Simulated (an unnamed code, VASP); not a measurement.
# BaTlBr2Cl in two plane-wave programs

Aim: how closely do two programs agree when they are given the same cell, functional and k mesh? The cell is generated by rule, not measured, and may not be a known phase. The cell is taken from a series of runs on this material, whose earlier steps may have relaxed, scaled, displaced or heated it; both programs get it as it stands.

Main program and level: unnamed code; plane waves, with VASP 6.6.1 beside it; PBEsol.

The structure was built from a prototype and need not be the compound's stable phase.

### 1. Starting point

It takes space group P4/mmm (No. 123, tetragonal). Conventional cell: a = 6.090 Å, b = 6.090 Å, c = 5.739 Å, α = 90.00°, β = 90.00°, γ = 90.00°. Nearest to Tl lie 8 Br at 4.18 Å and 4 Cl at 4.31 Å. Nearest to Ba lie 2 Cl at 2.87 Å and 4 Br at 3.05 Å. Nearest to Cl lie 2 Ba at 2.87 Å. Nearest to Br lie 2 Ba at 3.05 Å. It derives from BaTlBr3. Farther neighbours and most contacts between anions are not listed.

Coordinates:

```cif
data_structure
_symmetry_space_group_name_H-M 'P 1'
_symmetry_Int_Tables_number 1
_cell_length_a 6.0901
_cell_length_b 6.0901
_cell_length_c 5.7388
_cell_angle_alpha 90.000
_cell_angle_beta 90.000
_cell_angle_gamma 90.000
_cell_volume 212.85
loop_
_atom_site_label
_atom_site_type_symbol
_atom_site_fract_x
_atom_site_fract_y
_atom_site_fract_z
_atom_site_occupancy
Tl1 Tl 0.00000 0.00000 0.00000 1
Ba2 Ba 0.50000 0.50000 0.50000 1
Cl3 Cl 0.50000 0.50000 0.00000 1
Br4 Br 0.50000 0.00000 0.50000 1
Br5 Br 0.00000 0.50000 0.50000 1
```

### 2. VASP: G0W0 gap, PBEsol

Quasiparticle shifts depend on high empty states and on the cores, so they are the hardest test of two PAW sets.

Lines of VASP's logs that name or quote its potential files are left out.

The run reads the wave functions of an earlier VASP run, which isn't shown here.

Contents of INCAR:

```
SYSTEM = BaTlBr2Cl
PREC = Accurate
ENCUT = 300
ISMEAR = 0
SIGMA = 0.01
LREAL = .FALSE.
GGA = PS
NBANDS = 658
ALGO = EVGW0
NELMGW = 1
ENCUTGW = 120
NOMEGA = 64
PRECFOCK = Fast
NBANDSGW = 31
LWAVE = .FALSE.
LCHARG = .FALSE.
```

Contents of POSCAR:

```
BaTlBr2Cl
1.0
    6.0900558048      0.0000000000      0.0000000000
    0.0000000000      6.0900558048      0.0000000000
    0.0000000000      0.0000000000      5.7388201845
Tl Ba Cl Br
1 1 1 2
Direct
    0.0000000000      0.0000000000      0.0000000000
    0.5000000000      0.5000000000      0.5000000000
    0.5000000000      0.5000000000      0.0000000000
    0.5000000000      0.0000000000      0.5000000000
    0.0000000000      0.5000000000      0.5000000000
```

Contents of KPOINTS:

```
Automatic mesh
0
Gamma
2 2 2
0 0 0
```

The projector-augmented-wave data sets are Tl_d_GW, Ba_sv_GW, Cl_GW and Br_GW (PBE family, release 64).

Run with:

```console
$ export OMP_NUM_THREADS=3
$ mpirun -np 1 vasp_std
```

Numbers of over 12 decimals in the logs are rounded to 6 here.

Output:

```text
[banner, memory and clock lines left out]
running    1 mpi-ranks, on    1 nodes
 distrk:  each k-point on    1 cores,    1 groups
 distr:  one band on    1 cores,    1 groups
 Offloading initialized ...    1 GPUs detected
 POSCAR found type information on POSCAR TlBaClBr
 POSCAR found :  4 types and       5 ions
|                                                                             |
|               ----> ADVICE to this user running VASP <----                  |
|                                                                             |
|     You enforced a specific xc type in the INCAR file but a different       |
|     [... a line on the potential file left out ...]
|     I HOPE YOU KNOW WHAT YOU ARE DOING!                                     |
|                                                                             |

|                                                                             |
|           W    W    AA    RRRRR   N    N  II  N    N   GGGG   !!!           |
|           W    W   A  A   R    R  NN   N  II  NN   N  G    G  !!!           |
|           W    W  A    A  R    R  N N  N  II  N N  N  G       !!!           |
|           W WW W  AAAAAA  RRRRR   N  N N  II  N  N N  G  GGG   !            |
|           WW  WW  A    A  R   R   N   NN  II  N   NN  G    G                |
|           W    W  A    A  R    R  N    N  II  N    N   GGGG   !!!           |
|                                                                             |
|     The default for ENCUTGWSOFT is different in this version of VASP.       |
|     please manually set ENCUTGWSOFT =120 in the INCAR file.                 |
|                                                                             |

 LDA part: xc-table for (Slater+PW92), standard interpolation
 found WAVECAR, reading the header
 POSCAR, INCAR and KPOINTS ok, starting setup
 FFT: planning ... GRIDC
 FFT: planning ... GRID_SOFT
 FFT: planning ... GRID
 reading WAVECAR
 the WAVECAR file was read successfully
 initial charge from wavefunction

 The Fermi energy was updated, please check that it is located mid-gap
 values below the HOMO (VB) or above the LUMO (CB) will cause erroneous energies
 E-fermi :   0.4485

 calculate exact exchange contribution
 the WAVEDER file was read successfully
energies w=
    0.000    0.000    1.346    0.000    2.689    0.000    4.027    0.000
    5.356    0.000    6.675    0.000    7.981    0.000    9.273    0.000
   10.550    0.000   11.811    0.000   13.054    0.000   14.282    0.000
   15.492    0.000   16.687    0.000   17.867    0.000   19.033    0.000
   20.187    0.000   21.329    0.000   22.462    0.000   23.588    0.000
   24.709    0.000   25.826    0.000   26.941    0.000   28.058    0.000
   29.178    0.000   30.305    0.000   31.441    0.000   32.588    0.000
   33.750    0.000   34.930    0.000   36.133    0.000   37.360    0.000
   38.618    0.000   39.910    0.000   41.242    0.000   42.618    0.000
   44.046    0.000   45.532    0.000   47.085    0.000   48.712    0.000
   50.425    0.000   52.235    0.000   54.155    0.000   56.201    0.000
   58.391    0.000   60.747    0.000   63.295    0.000   66.064    0.000
   69.092    0.000   72.424    0.000   76.114    0.000   80.231    0.000
   84.861    0.000   90.112    0.000   96.128    0.000  103.093    0.000
  111.258    0.000  120.968    0.000  132.706    0.000  147.183    0.000
  165.474    0.000  189.296    0.000  221.569    0.000  267.692    0.000
 responsefunction array rank=     656
 LDA part: xc-table for (Slater+PW92), standard interpolation

 allocating  64 responsefunctions rank=   656
 shmem allocating  64 responsefunctions rank=   656
 response function shared by NCSHMEM nodes    1
 Doing            64  frequencies on each core in blocks of            64
NQ=   1    0.0000    0.0000    0.0000,
|.........|.........|.........|.........|.........|.........|.........|.........
 performed        478000 updates of chi_q(r,r)
 total number of BLAS operations       1582.54 Gflops
NQ=   2    0.5000    0.0000    0.0000,
|.........|.........|.........|.........|.........|.........|.........|.........
 performed       1038000 updates of chi_q(r,r)
 total number of BLAS operations       3406.25 Gflops
NQ=   3    0.5000    0.5000    0.0000,
|.........|.........|.........|.........|.........|.........|.........|.........
 performed       1516000 updates of chi_q(r,r)
 total number of BLAS operations       4858.67 Gflops
NQ=   4    0.0000    0.0000    0.5000,
|.........|.........|.........|.........|.........|.........|.........|.........
 performed       1994000 updates of chi_q(r,r)
 total number of BLAS operations       6436.29 Gflops
NQ=   5    0.5000    0.0000    0.5000,
|.........|.........|.........|.........|.........|.........|.........|.........
 performed       2554000 updates of chi_q(r,r)
 total number of BLAS operations       8271.46 Gflops
NQ=   6    0.5000    0.5000    0.5000,
|.........|.........|.........|.........|.........|.........|.........|.........
 performed       3032000 updates of chi_q(r,r)
 total number of BLAS operations       9918.63 Gflops
 resolving degeneracies of screened two electron integrals

 calculate QP shifts <psi_nk| G(iteration)W_0 |psi_nk>: iteration 1
 entering main loop
```

From OUTCAR (step 2):

```text
ion  position               nearest neighbor table
   1  0.000  0.000  0.000-
   2  0.500  0.500  0.500-
   3  0.500  0.500  0.000-
   4  0.500  0.000  0.500-
   5  0.000  0.500  0.500-

  LATTYP: Found a simple tetragonal cell.
 ALAT       =     6.0900558048
 C/A-ratio  =     0.9423263708

 Subroutine GETGRP returns: Found 16 space group operations
 (whereof 16 operations were pure point group operations)

The static configuration has the point symmetry D_4h.

 Found      6 irreducible k-points:

   k-points           NKPTS =      6   k-points in BZ     NKDIM =      8   number of bands    NBANDS=    658

   dimension x,y,z NGX =    36 NGY =   36 NGZ =   32
   dimension x,y,z NGXF=    72 NGYF=   72 NGZF=   64

   ENCUT  =  300.0 eV  22.05 Ry    4.70 a.u.   8.60  8.60  8.10*2*pi/ulx,y,z

   NELECT =      46.0000    total number of electrons

  energy-cutoff  :      300.00
  volume of cell :      212.85
      direct lattice vectors                 reciprocal lattice vectors
     6.090055805  0.000000000  0.000000000     0.164202108  0.000000000  0.000000000
     0.000000000  6.090055805  0.000000000     0.000000000  0.164202108  0.000000000
     0.000000000  0.000000000  5.738820184     0.000000000  0.000000000  0.174251844

 k-points in reciprocal lattice and weights: Automatic mesh
   0.00000000  0.00000000  0.00000000       0.125
   0.50000000  0.00000000  0.00000000       0.250
   0.50000000  0.50000000  0.00000000       0.125
   0.00000000  0.00000000  0.50000000       0.125
   0.50000000  0.00000000  0.50000000       0.250
   0.50000000  0.50000000  0.50000000       0.125

 E-fermi :   0.4485

 QP shifts <psi_nk| G(iteration)W_0 |psi_nk>: iteration 1
 for sc-GW calculations column KS-energies equals QP-energies in previous step
 and V_xc(KS)=  KS-energies - (<T + V_ion + V_H > + <T+V_H+V_ion>^1  + <V_x>^1)
 k-point   1 :       0.0000    0.0000    0.0000
  band No.  KS-energies  QP-energies   sigma(KS)   V_xc(KS)     V^pw_x(r,r')   Z            occupation Imag(sigma)
    ...
     20      -1.4067      -3.1245     -14.3275     -12.1771     -16.0719       0.7989       2.0000       0.4969
     21      -1.2317      -2.8873     -16.6492     -14.5675     -18.7512       0.7953       2.0000       0.4774
     22      -1.0926      -2.7169     -15.2622     -13.2394     -16.9859       0.8030       2.0000       0.4523
     23      -1.0926      -2.7169     -15.2622     -13.2394     -16.9859       0.8030       2.0000       0.4523
     24       3.3268       4.5653      -7.0691      -8.5304      -4.2958       0.8476       0.0000      -0.4397
     25       3.3268       4.5653      -7.0691      -8.5304      -4.2958       0.8476       0.0000      -0.4397
     26       3.4466       4.7134      -7.1184      -8.6115      -4.2987       0.8485       0.0000      -0.4529
     27       4.0663       5.0964      -7.2232      -8.4514      -3.9682       0.8387       0.0000      -0.3943
    ...

 k-point   2 :       0.5000    0.0000    0.0000
  band No.  KS-energies  QP-energies   sigma(KS)   V_xc(KS)     V^pw_x(r,r')   Z            occupation Imag(sigma)
    ...
     20      -1.5499      -3.2860     -14.5172     -12.3465     -16.3327       0.7998       2.0000       0.4989
     21      -1.4968      -3.1898     -14.2032     -12.0902     -15.8449       0.8012       2.0000       0.4858
     22      -1.2416      -2.9013     -16.5298     -14.4422     -18.6131       0.7950       2.0000       0.4784
     23      -1.1453      -2.7784     -15.3285     -13.2945     -17.0785       0.8029       2.0000       0.4541
     24       2.1257       3.0647      -6.0604      -7.1646      -3.4253       0.8504       0.0000      -0.3689
     25       3.0916       4.2551      -6.8574      -8.2300      -4.1180       0.8476       0.0000      -0.4185
     26       3.0916       4.2551      -6.8574      -8.2300      -4.1180       0.8476       0.0000      -0.4185
     27       4.3550       5.4741      -7.4994      -8.8379      -4.1599       0.8361       0.0000      -0.4029
    ...

 k-point   3 :       0.5000    0.5000    0.0000
  band No.  KS-energies  QP-energies   sigma(KS)   V_xc(KS)     V^pw_x(r,r')   Z            occupation Imag(sigma)
    ...
     20      -1.6492      -3.3869     -13.9864     -11.8177     -15.7177       0.8013       2.0000       0.5052
     21      -1.6492      -3.3869     -13.9864     -11.8177     -15.7177       0.8013       2.0000       0.5052
     22      -1.2921      -2.9558     -16.8274     -14.7346     -18.9733       0.7949       2.0000       0.4771
     23      -1.0425      -2.6764     -14.6444     -12.5936     -16.3153       0.7967       2.0000       0.4689
     24       2.5291       3.5485      -6.7596      -7.9641      -4.1413       0.8463       0.0000      -0.3802
     25       2.5291       3.5485      -6.7596      -7.9641      -4.1413       0.8463       0.0000      -0.3802
     26       2.7451       3.8582      -6.3100      -7.6209      -3.5896       0.8491       0.0000      -0.4028
     27       5.5013       6.7664      -8.3345      -9.8603      -4.7891       0.8291       0.0000      -0.4540
    ...

 k-point   4 :       0.0000    0.0000    0.5000
  band No.  KS-energies  QP-energies   sigma(KS)   V_xc(KS)     V^pw_x(r,r')   Z            occupation Imag(sigma)
    ...
     20      -1.5242      -3.2614     -14.0811     -11.9116     -15.8193       0.8007       2.0000       0.4994
     21      -1.4733      -3.1704     -14.2464     -12.1316     -15.8346       0.8025       2.0000       0.4775
     22      -1.1081      -2.7354     -15.1797     -13.1540     -16.8907       0.8033       2.0000       0.4525
     23      -1.1081      -2.7354     -15.1797     -13.1540     -16.8907       0.8033       2.0000       0.4525
     24       1.9353       2.8505      -6.0519      -7.1291      -3.4346       0.8497       0.0000      -0.3619
     25       2.8562       3.9793      -6.7024      -8.0276      -4.0111       0.8475       0.0000      -0.4025
     26       2.8562       3.9793      -6.7024      -8.0276      -4.0111       0.8475       0.0000      -0.4025
     27       4.1975       5.2622      -7.3516      -8.6253      -4.0431       0.8359       0.0000      -0.4003
    ...

[... 2 further parts left out ...]
```

(Continued in part 2 of 2.)

[Lines on the potential files, build, host, timing and source positions are cut from VASP's logs without a mark.]

[Logs are printed without paths, hosts, clocks, repeated set-up lines and the standing remarks that a program may print on its own settings, such as how far it seeks lower states.]

[Hosts, paths, dates, database ids (printed as entryN), source tags and the programs' standing remarks are cut or masked in the printed files.]

[VASP runs that did not converge can be left out without a line of their own.]
